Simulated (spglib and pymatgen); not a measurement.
Space group R-3, hexagonal axes (No. 148); a = b = 5.017 Å, c = 13.804 Å, α = β = 90.00°, γ = 120.00°

```tsv
atom	site	symmetry	x	y	z
Te	3a	-3.	0.0000	0.0000	0.0000
F	18f	1	0.3716	0.0307	0.2566
```

The cell is strained by +2 % along [001]; perpendicular directions and fractional coordinates are kept.

Task: Give the symmetry of the changed crystal and its independent sites.

Result: Trigonal, point group -3 (order 6, from 6), Pearson symbol hR7. Sites in one of the equivalent settings:

Space group R-3, hexagonal axes (No. 148); a = b = 5.017 Å, c = 14.080 Å, α = β = 90.00°, γ = 120.00°

| atom | site | symmetry | x | y | z |
|---|---|---|---|---|---|
| Te | 3a | -3. | 0.0000 | 0.0000 | 0.0000 |
| F | 18f | 1 | 0.3716 | 0.0307 | 0.2566 |

Coordinates from mp-1396578 of the Materials Project (computed, not measured). Worked out with spglib and pymatgen to 0.01 Å.
